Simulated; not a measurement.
# (ZnSe)2(CuBr)2 [001] superlattice, started as zinc blende: phonons and vibrational spectra

Wanted: phonon frequencies of (ZnSe)2(CuBr)2 [001] superlattice, started as zinc blende and what follows from them.

Program: an electronic-structure code. Level of theory: DFT LDA, scalar-relativistic, plane waves, PAW. Results are calculated unless marked as measured.

This is a report of a sequence of runs, with most program output left out.

The structure was built from a prototype and need not be the compound's stable phase.

### 1. Starting point

It takes space group Pmm2 (No. 25, orthorhombic). Conventional cell: a = 4.016 Å, b = 4.016 Å, c = 11.360 Å, α = 90.00°, β = 90.00°, γ = 90.00°. Nearest to Br lie 4 Cu at 2.46 Å. Br has 2 Cu at 2.46 Å and 2 Zn at 2.46 Å nearest. Nearest to Cu lie 2 Br at 2.46 Å and 2 Se at 2.46 Å. Nearest to Cu lie 4 Br at 2.46 Å. Se has 4 Zn at 2.46 Å nearest. Nearest to Se lie 2 Zn at 2.46 Å and 2 Cu at 2.46 Å. Farther neighbours and most contacts between anions are not listed.

### 2. Coarse relaxation

The start is far from rest, so a relaxation with loose tolerances brings it close first.

input.yaml reads:

```yaml
crystal:
  lattice:
    - [2.84, 2.84, 0.0]
    - [-2.84, 2.84, 0.0]
    - [0.0, 0.0, 11.36]
  atoms:
    - { symbol: Br, position: [0.5, 0.0, 0.625] }
    - { symbol: Br, position: [0.0, 0.5, 0.875] }
    - { symbol: Cu, position: [0.0, 0.0, 0.5] }
    - { symbol: Cu, position: [0.5, 0.5, 0.75] }
    - { symbol: Se, position: [0.5, 0.0, 0.125] }
    - { symbol: Se, position: [0.0, 0.5, 0.375] }
    - { symbol: Zn, position: [0.0, 0.0, 0.0] }
    - { symbol: Zn, position: [0.5, 0.5, 0.25] }
kpoints:
  mp_grid: { grid: [6, 6, 2] }
hamiltonian:
  xc: lda
scf:
  occupations: { method: gaussian, width: 0.1 }
output:
  forces: true
  stress: true
  eigenvalues: true
relax:
  adjacent_minimum: "off"
  f_tol: 0.05
  max_steps: 80
  cell: { stress_tol: 0.5 }
```

Command:

```bash
> dft run input.yaml --threads 4 --pin off --max-ram 14336MiB --backend cpu --events-out ev --progress --plain --runs-dir out
```

Elapsed: 71 s, on 4 threads of Arm Neoverse V2, shared host; peak memory 0.71 GiB.

This run has no spin polarisation, although Cu can carry a moment.

Relaxation path:

```csv
step,energy less that of the first step (eV),largest force component (eV/Å),pressure (GPa),volume (Å³)
1,0.0000,1.2029,-3.99,183.25
2,-0.3677,0.4869,-1.03,173.78
3,-0.4234,0.1032,0.54,170.44
4,-0.4299,0.0631,0.12,171.65
5,-0.4307,0.0233,0.02,171.97
6*,-0.4274,0.0231,0.02,171.97
```

Relaxation steps marked * repeat the geometry before them on a plane-wave basis chosen anew for their cell, so energy and pressure can jump there.

Forces are held to the 4 operations that the run works with; a distortion that breaks them can't arise in this run.

```csv
"conventional cell, symmetrised",before,after,change
a (Å),4.016,3.944,-1.8 %
b (Å),4.016,3.991,-0.6 %
c (Å),11.360,10.926,-3.8 %
volume (Å³/atom),22.91,21.50,-6.2 %
```

The atoms that moved most (Å, as changes of fractional coordinates times the final cell):

```csv
atom,dx,dy,dz,length
Cu3,0.000,0.000,-0.164,0.164
Zn8,0.000,0.000,0.138,0.138
Cu4,0.000,0.000,-0.137,0.137
Zn7,0.000,0.000,0.128,0.128
Se6,0.000,0.000,0.074,0.074
Br2,0.000,0.000,-0.064,0.064
Se5,0.000,0.000,0.026,0.026
```

Numbers from this step:

```yaml
pressure: 0.01586 GPa
volume_per_atom: 21.50 Å³
gap_on_the_k_mesh: 0 eV
```

In this step the volume went from 22.91 to 21.50 Å³/atom.

### 3. Relaxation

The cell and atoms are relaxed, since residual forces and stress would shift the frequencies.

input.yaml reads:

```yaml
crystal:
  lattice:
    - [2.788654895, 2.788654895, 0.0]
    - [-2.8220240248, 2.8220240248, 0.0]
    - [0.0, 0.0, 10.926063198]
  atoms:
    - { symbol: Br, position: [0.5, 0.0, 0.6248714291] }
    - { symbol: Br, position: [0.0, 0.5, 0.8691818942] }
    - { symbol: Cu, position: [0.0, 0.0, 0.4849736213] }
    - { symbol: Cu, position: [0.5, 0.5, 0.7374498589] }
    - { symbol: Se, position: [0.5, 0.0, 0.1273913388] }
    - { symbol: Se, position: [0.0, 0.5, 0.3817530659] }
    - { symbol: Zn, position: [0.0, 0.0, 0.0117345528] }
    - { symbol: Zn, position: [0.5, 0.5, 0.2626442389] }
kpoints:
  mp_grid: { grid: [10, 10, 4] }
hamiltonian:
  xc: lda
scf:
  occupations: { method: gaussian, width: 0.1 }
output:
  forces: true
  stress: true
  eigenvalues: true
  write_density: true
  write_potential: true
  elf: true
  volumetric_format: npy
relax:
  adjacent_minimum: "off"
  f_tol: 0.005
  max_steps: 80
  cell: { stress_tol: 0.05 }
```

Elapsed: 4 min, on 4 threads; peak memory 1.1 GiB.

Little changed from the start: no atom moved by 0.005 Å and no cell edge by 0.1 %.

This step gave:

* pressure: 0.001424 GPa
* volume per atom: 21.49 Å³

ELF in the ac plane at fractional y = 0.000, with atoms of Br and Cu and Se and Zn within 0.2 Å of it. It is the smooth field of the valence electrons, not physical close to the nuclei.

Ten even steps from '0' (0.00) to '9' (0.86), each cell a mean:
```
00122333322210
11111000011111
11100000000011
00000000000000
00000001000000
00012344431000
00146888876310
01479976799730
01599500179841
11379831499621
22137999996212
75212467642136
96321111111237
32222100012223
22221000001222
11100000000111
00000000000000
00002345431000
00136788875310
01468877887631
12588631478742
22479854688632
00247888886310
00124677763200
```
Columns run along a (3.9 Å), rows up along c (10.9 Å). Atoms in or near the plane, at fractional coordinates: Br at (0.50, 0.63), Cu at (0.00, 0.48), Se at (0.50, 0.13), Zn at (0.00, 0.01).

Electrostatic potential energy in the ac plane at fractional y = 0.000, with atoms of Br and Cu and Se and Zn within 0.2 Å of it. With pseudopotentials it is smooth inside the atoms' cores, unlike the true potential.

Ten even steps from '0' (-45 eV) to '9' (12 eV), each cell a mean:
```
23579999998742
67899999999887
99999999999999
99999999999999
99999999999999
99999999999999
99999888899999
99997310158999
99984000016899
99985000027899
45788644578875
00379999998620
00379999999610
24689999999853
89999999999999
99999999999999
99999999999999
99999999999999
99999877789999
99987566667999
99985678756899
67886567656887
23578766678743
01368999998521
```
Columns run along a (3.9 Å; values clipped at the 3rd and 97th percentile), rows up along c (10.9 Å). Atoms in or near the plane, at fractional coordinates: Br at (0.50, 0.63), Cu at (0.00, 0.48), Se at (0.50, 0.13), Zn at (0.00, 0.01).

Valence density in the ac plane at fractional y = 0.000, with atoms of Br and Cu and Se and Zn within 0.2 Å of it. It is the smooth field of the valence electrons, not physical close to the nuclei.

Values in e/Å³, 24 rows by 14 columns, each cell a mean:
```
 7  4  1  0  0  0  0  0  0  0  0  0  1  5
 0  0  0  0  0  0  0  0  0  0  0  0  0  0
 0  0  0  0  0  0  0  0  0  0  0  0  0  0
 0  0  0  0  0  0  0  0  0  0  0  0  0  0
 0  0  0  0  0  0  0  0  0  0  0  0  0  0
 0  0  0  0  0  0  0  0  0  0  0  0  0  0
 0  0  0  0  0  0  0  1  0  0  0  0  0  0
 0  0  0  0  1  1  1  1  1  1  0  0  0  0
 0  0  0  0  1  1  1  0  1  1  1  0  0  0
 0  0  0  0  1  1  1  1  1  1  1  0  0  0
 2  1  1  0  1  1  1  1  1  1  0  0  1  2
31 15  3  1  0  0  0  0  0  0  0  1  5 19
45 21  4  1  0  0  0  0  0  0  0  1  7 28
 6  3  1  0  0  0  0  0  0  0  0  0  1  4
 0  0  0  0  0  0  0  0  0  0  0  0  0  0
 0  0  0  0  0  0  0  0  0  0  0  0  0  0
 0  0  0  0  0  0  0  0  0  0  0  0  0  0
 0  0  0  0  0  0  0  0  0  0  0  0  0  0
 0  0  0  0  0  0  1  1  0  0  0  0  0  0
 0  0  0  0  1  2  4  6  3  1  0  0  0  0
 0  0  0  0  1  6 21 33 16  3  1  0  0  0
 1  0  0  1  1  3 10 16  8  2  1  0  0  0
 8  4  1  1  1  1  1  1  1  1  1  1  2  5
34 15  2  1  0  0  0  0  0  0  0  1  4 20
```
Columns run along a (3.9 Å), rows up along c (10.9 Å). Atoms in or near the plane, at fractional coordinates: Br at (0.50, 0.63), Cu at (0.00, 0.48), Se at (0.50, 0.13), Zn at (0.00, 0.01).

In this step the volume went from 21.50 to 21.49 Å³/atom.

### 4. Relaxing to small forces for the phonons

Phonons need a cell at rest on their own settings, so the relaxation is repeated with tight tolerances on forces and stress, using the mesh and the filling of the phonon run that follows.

input.yaml reads:

```yaml
crystal:
  lattice:
    - [2.7864023071, 2.7864023071, 0.0]
    - [-2.8237608657, 2.8237608657, 0.0]
    - [0.0, 0.0, 10.9246241377]
  atoms:
    - { symbol: Br, position: [0.5, 0.0, 0.6251840656] }
    - { symbol: Br, position: [0.0, 0.5, 0.8693896704] }
    - { symbol: Cu, position: [0.0, 0.0, 0.4845383107] }
    - { symbol: Cu, position: [0.5, 0.5, 0.7371688492] }
    - { symbol: Se, position: [0.5, 0.0, 0.1276372427] }
    - { symbol: Se, position: [0.0, 0.5, 0.3817735266] }
    - { symbol: Zn, position: [0.0, 0.0, 0.0116544204] }
    - { symbol: Zn, position: [0.5, 0.5, 0.2626539142] }
kpoints:
  mp_grid: { grid: [12, 12, 4] }
hamiltonian:
  xc: lda
scf:
  occupations: { method: methfessel_paxton, width: 0.2 }
output:
  forces: true
  stress: true
  eigenvalues: true
  write_density: true
  write_potential: true
  elf: true
  volumetric_format: npy
relax:
  adjacent_minimum: "off"
  f_tol: 0.001
  max_steps: 60
  cell: { stress_tol: 0.01 }
```

It took 3.7 min on 4 threads; peak memory 1.4 GiB.

Little changed from the start: no atom moved by 0.005 Å and no cell edge by 0.1 %.

This step gave:

- pressure: 6.95e-4 GPa

Valence density in the ac plane at fractional y = 0.000, with atoms of Br and Cu and Se and Zn within 0.2 Å of it. It is the smooth field of the valence electrons, not physical close to the nuclei.

Values in e/Å³, 24 rows by 14 columns, each cell a mean:
```
 7  4  1  0  0  0  0  0  0  0  0  0  1  5
 0  0  0  0  0  0  0  0  0  0  0  0  0  0
 0  0  0  0  0  0  0  0  0  0  0  0  0  0
 0  0  0  0  0  0  0  0  0  0  0  0  0  0
 0  0  0  0  0  0  0  0  0  0  0  0  0  0
 0  0  0  0  0  0  0  0  0  0  0  0  0  0
 0  0  0  0  0  0  0  1  0  0  0  0  0  0
 0  0  0  0  1  1  1  1  1  1  0  0  0  0
 0  0  0  0  1  1  1  0  1  1  1  0  0  0
 0  0  0  0  1  1  1  1  1  1  1  0  0  0
 2  1  1  0  1  1  1  1  1  1  0  0  1  2
31 15  3  1  0  0  0  0  0  0  0  1  5 19
45 21  4  1  0  0  0  0  0  0  0  1  7 28
 6  3  1  0  0  0  0  0  0  0  0  0  1  4
 0  0  0  0  0  0  0  0  0  0  0  0  0  0
 0  0  0  0  0  0  0  0  0  0  0  0  0  0
 0  0  0  0  0  0  0  0  0  0  0  0  0  0
 0  0  0  0  0  0  0  0  0  0  0  0  0  0
 0  0  0  0  0  0  1  1  0  0  0  0  0  0
 0  0  0  0  1  2  4  6  3  1  0  0  0  0
 0  0  0  0  1  6 21 33 16  3  1  0  0  0
 1  0  0  1  1  3 10 16  8  2  1  0  0  0
 8  4  1  1  1  1  1  1  1  1  1  1  2  5
34 15  2  1  0  0  0  0  0  0  0  1  4 20
```
Columns run along a (3.9 Å), rows up along c (10.9 Å). Atoms in or near the plane, at fractional coordinates: Br at (0.50, 0.63), Cu at (0.00, 0.48), Se at (0.50, 0.13), Zn at (0.00, 0.01).

Electrostatic potential energy in the ac plane at fractional y = 0.000, with atoms of Br and Cu and Se and Zn within 0.2 Å of it. With pseudopotentials it is smooth inside the atoms' cores, unlike the true potential.

Ten even steps from '_' (-45 eV) to '@' (12 eV), each cell a mean:
```
::--++##@@@@@@@@@@@@%%##==::
**##%%@@@@@@@@@@@@@@@@%%%%##
@@@@@@@@@@@@@@@@@@@@@@@@@@@@
@@@@@@@@@@@@@@@@@@@@@@@@@@@@
@@@@@@@@@@@@@@@@@@@@@@@@@@@@
@@@@@@@@@@@@@@@@@@@@@@@@@@@@
@@@@@@@@@@%%%%%%%%@@@@@@@@@@
@@@@@@@@##--..__..++%%@@@@@@
@@@@@@%%==________..**%%@@@@
@@@@@@%%++________::##%%@@@@
++++##%%%%**==--++##%%%%##++
____--##@@@@@@@@@@@@%%**::__
____--##@@@@@@@@@@@@@@**..__
::==**%%@@@@@@@@@@@@@@%%++--
%%@@@@@@@@@@@@@@@@@@@@@@@@@@
@@@@@@@@@@@@@@@@@@@@@@@@@@@@
@@@@@@@@@@@@@@@@@@@@@@@@@@@@
@@@@@@@@@@@@@@@@@@@@@@@@@@@@
@@@@@@@@@@%%######%%@@@@@@@@
@@@@@@%%##++********##@@@@@@
@@@@@@%%++**##%%##++**%%@@@@
**##%%%%**++**##**++**%%%%##
::--++##%%##******##%%##==--
__..--**%%@@@@@@@@@@%%++::..
```
Columns run along a (3.9 Å; values clipped at the 3rd and 97th percentile), rows up along c (10.9 Å). Atoms in or near the plane, at fractional coordinates: Br at (0.50, 0.63), Cu at (0.00, 0.48), Se at (0.50, 0.13), Zn at (0.00, 0.01).

ELF in the ac plane at fractional y = 0.000, with atoms of Br and Cu and Se and Zn within 0.2 Å of it. It is the smooth field of the valence electrons, not physical close to the nuclei.

Ten even steps from '_' (0.00) to '@' (0.86), each cell a mean:
```
____..::::--------::::::..__
..........________..........
......__________________....
____________________________
______________..____________
______..::--======--..______
____..==**%%%%%%%%##**--..__
__..==##@@@@##**##@@@@##--__
__..++@@@@++____..##@@%%==..
....--##@@%%--..==@@@@**::..
::::..--##@@@@@@@@@@**::..::
##++::..::==**##**==::..--**
@@**--::..............::--##
--::::::::..______..::::::--
::::::::..__________..::::::
......________________......
____________________________
________::--==++==--..______
____..--**##%%%%%%##++--..__
__..==**%%%%####%%%%##**--..
..::++%%%%**--..==##%%##==::
::::==##@@%%++==**%%%%**--::
____::==##%%%%%%%%%%**--..__
____..::==**######**--::____
```
Columns run along a (3.9 Å), rows up along c (10.9 Å). Atoms in or near the plane, at fractional coordinates: Br at (0.50, 0.63), Cu at (0.00, 0.48), Se at (0.50, 0.13), Zn at (0.00, 0.01).

The largest force component left is 0.70 meV/Å and the pressure is 0.001 GPa, within the tolerances set. The cell now holds 21.49 Å³/atom.

### 5. Linear response at the zone centre

The zone centre is the only wavevector solved here; it holds the modes that light can see, as far as symmetry allows. No field response is asked, since the mesh shows no gap.

input.yaml reads:

```yaml
crystal:
  lattice:
    - [2.7862806014, 2.7862806014, 0.0]
    - [-2.8238341675, 2.8238341675, 0.0]
    - [0.0, 0.0, 10.9241146357]
  atoms:
    - { symbol: Br, position: [0.5, 0.0, 0.6251662816] }
    - { symbol: Br, position: [0.0, 0.5, 0.8693996822] }
    - { symbol: Cu, position: [0.0, 0.0, 0.4845086753] }
    - { symbol: Cu, position: [0.5, 0.5, 0.7371333781] }
    - { symbol: Se, position: [0.5, 0.0, 0.1276551753] }
    - { symbol: Se, position: [0.0, 0.5, 0.3818013438] }
    - { symbol: Zn, position: [0.0, 0.0, 0.0116655651] }
    - { symbol: Zn, position: [0.5, 0.5, 0.2626698983] }
kpoints:
  mp_grid: { grid: [12, 12, 4] }
hamiltonian:
  xc: lda
scf:
  occupations: { method: methfessel_paxton, width: 0.2 }
output:
  eigenvalues: true
phonons:
  method: dfpt
```

Wall time 23 min (4 threads); peak memory 7 GiB.

Numbers from this step:

| Property | Result |
| --- | --- |
| sum-rule residual before enforcement | 1.88e-4 eV/Å² |
| point group | mm2 |
| highest optical mode at the zone centre (no LO-TO term) | 269.3 cm⁻¹ |
| lowest optical zone-centre mode | 38.07 cm⁻¹ |

Patterns of degenerate modes are one choice out of their space. Modes at Γ, with each element's share of the kinetic energy:

```csv
mode,frequency (cm⁻¹),symmetry,Br %,Cu %,Se %,Zn %
1,0.0,acoustic,28,22,27,23
2,0.0,acoustic,28,22,27,23
3,0.0,acoustic,28,22,27,23
4,38.1,B1,28,69,1,1
5,46.9,B2,27,32,18,23
6,49.2,B2,26,13,11,50
7,49.5,B1,14,39,23,23
8,52.4,B2,6,34,36,24
9,63.8,B1,0,3,46,51
10,96.0,A1,23,46,18,13
11,101.1,A1,23,33,23,21
12,109.5,B1,61,35,1,2
13,131.8,B2,58,2,0,40
14,139.3,B1,68,31,0,0
15,150.6,A1,34,46,5,14
16,158.7,A1,37,43,8,11
17,175.9,A1,49,5,29,17
18,176.8,B2,2,0,58,40
19,216.4,B2,52,47,0,0
20,222.2,A1,3,1,44,52
21,227.7,A1,2,3,46,49
22,254.4,B1,0,0,50,50
23,265.5,B2,0,50,49,0
24,269.3,B1,0,0,51,49
```

Displacements in mode 4 (38.1 cm⁻¹), the largest set to 1:
```
Br1 -0.44 -0.44  0.00
Br2  0.57  0.57  0.00
Cu3 -0.77 -0.77  0.00
Cu4  1.00  1.00  0.00
Se5 -0.02 -0.02  0.00
Se6 -0.16 -0.16  0.00
Zn7 -0.02 -0.02  0.00
Zn8 -0.14 -0.14  0.00
```

Displacements in mode 24 (269.3 cm⁻¹), the largest set to 1:
```
Br1  0.00  0.00  0.00
Br2 -0.02 -0.02  0.00
Cu3 -0.01 -0.01  0.00
Cu4  0.00  0.00  0.00
Se5  0.92  0.92  0.00
Se6 -0.09 -0.09  0.00
Zn7 -1.00 -1.00  0.00
Zn8  0.03  0.03  0.00
```

Before it was imposed, the acoustic sum rule was missed by 1.9e-4 eV/Å². Small misses are needed for a sound result but don't prove that mesh and cutoff are converged. The lowest optical mode is real, 38.1 cm⁻¹.

### 6. Isotope substitution, element Br, natural mass 79.904 amu

An isotope changes the mass and not the force constants, so no new electronic calculation is needed; the shifts show which modes move this element.

The same force constants with the mass of Br changed from 79.904 to 80.916 u (phonopy, no LO-TO term). Both lists are sorted by frequency; levels can cross, so a row need not hold one and the same mode. Modes under 3 cm⁻¹ are left out. Isotope shifts, by row:

```csv
q,rank,natural mass (cm⁻¹),changed mass (cm⁻¹)
0 0 0,4,38.07,38
0 0 0,5,46.92,46.84
0 0 0,6,49.18,49.1
0 0 0,7,49.46,49.42
0 0 0,8,52.38,52.36
0 0 0,9,63.81,63.81
0 0 0,10,95.99,95.85
0 0 0,11,101.1,101
0 0 0,12,109.5,109.1
0 0 0,13,131.8,131.3
0 0 0,14,139.3,138.8
0 0 0,15,150.6,150.3
0 0 0,16,158.7,158.3
0 0 0,17,175.9,175.4
0 0 0,18,176.8,176.8
0 0 0,19,216.4,215.7
0 0 0,20,222.2,222.2
0 0 0,21,227.7,227.7
0 0 0,22,254.4,254.4
0 0 0,23,265.5,265.5
0 0 0,24,269.3,269.3
```

A mode of this element alone would shift by -0.63 %. The highest zone-centre frequency without the field goes from 269.3 to 269.3 cm⁻¹ (+0.0 %). The product of the frequency ratios over all optical modes at Γ is 0.968; the product rule, (m/m′)^(3k/2) (M′/M)^(3/2) with k = 2 such atoms and M the mass of the cell, gives 0.968.

### 7. Isotope substitution, element Cu, natural mass 63.546 amu

The same for Cu, from 63.55 to 64.93 u.

A mode of this element alone would shift by -1.07 %. The highest zone-centre frequency without the field goes from 269.3 to 269.3 cm⁻¹ (+0.0 %). The product of the frequency ratios over all optical modes at Γ is 0.945; the product rule, (m/m′)^(3k/2) (M′/M)^(3/2) with k = 2 such atoms and M the mass of the cell, gives 0.944.

### 8. Isotope substitution, element Se, natural mass 78.971 amu

The same for Se, from 78.97 to 81.92 u.

A mode of this element alone would shift by -1.81 %. The highest zone-centre frequency without the field goes from 269.3 to 266.9 cm⁻¹ (-0.9 %). The product of the frequency ratios over all optical modes at Γ is 0.910; the product rule, (m/m′)^(3k/2) (M′/M)^(3/2) with k = 2 such atoms and M the mass of the cell, gives 0.910.

### 9. Another isotope, element Zn, natural mass 65.38 amu

The same for Zn, from 65.38 to 67.92 u.

The same force constants with the mass of Zn changed from 65.380 to 67.925 u (phonopy, no LO-TO term). Both lists are sorted by frequency; levels can cross, so a row need not hold one and the same mode. Modes under 3 cm⁻¹ are left out. Isotope shifts, by row:

```csv
q,rank,natural mass (cm⁻¹),changed mass (cm⁻¹)
0 0 0,4,38.07,38.07
0 0 0,5,46.92,46.7
0 0 0,6,49.18,48.7
0 0 0,7,49.46,49.24
0 0 0,8,52.38,52.16
0 0 0,9,63.81,63.19
0 0 0,10,95.99,95.74
0 0 0,11,101.1,100.7
0 0 0,12,109.5,109.5
0 0 0,13,131.8,130.8
0 0 0,14,139.3,139.3
0 0 0,15,150.6,150.2
0 0 0,16,158.7,158.4
0 0 0,17,175.9,175.3
0 0 0,18,176.8,175.4
0 0 0,19,216.4,216.4
0 0 0,20,222.2,220.1
0 0 0,21,227.7,225.7
0 0 0,22,254.4,252
0 0 0,23,265.5,265.5
0 0 0,24,269.3,266.8
```

A mode of this element alone would shift by -1.89 %. The highest zone-centre frequency without the field goes from 269.3 to 266.8 cm⁻¹ (-0.9 %). The product of the frequency ratios over all optical modes at Γ is 0.904; the product rule, (m/m′)^(3k/2) (M′/M)^(3/2) with k = 2 such atoms and M the mass of the cell, gives 0.904.

### 10. Results

```json
{
  "space group after relaxation (within 0.01 Å)": "Pmm2",
  "volume per atom": "21.5 Å³",
  "electronic character": "no gap on this mesh",
  "highest optical mode at the zone centre (no LO-TO term)": "269 cm⁻¹",
  "lowest optical zone-centre mode": "38.1 cm⁻¹",
  "imaginary modes at Γ (the only wavevector solved)": "none"
}
```

What this shows: The structure is stable against zone-centre distortions, since no mode there is imaginary; other wavevectors were not solved, so zone-boundary instabilities are untested. The optical modes at Γ span 38 to 269 cm⁻¹. No dispersion was computed. With no gap, or one that is small against the smearing, the frequencies hang on the k mesh and the smearing, most of all near Kohn anomalies. A semilocal functional can close a gap that the real compound would have, so the metallic treatment may be an artefact of the level. The starting cell was built on a prototype and not taken from a measurement, so the phase need not exist. These are harmonic frequencies at zero temperature: anharmonic shifts, linewidths and thermal expansion are left out.

[Logs are printed without paths, hosts, clocks, repeated set-up lines and the standing remarks that a program may print on its own settings, such as how far it seeks lower states.]

[Hosts, paths, dates, database ids (printed as entryN), source tags and the programs' standing remarks are cut or masked in the printed files.]
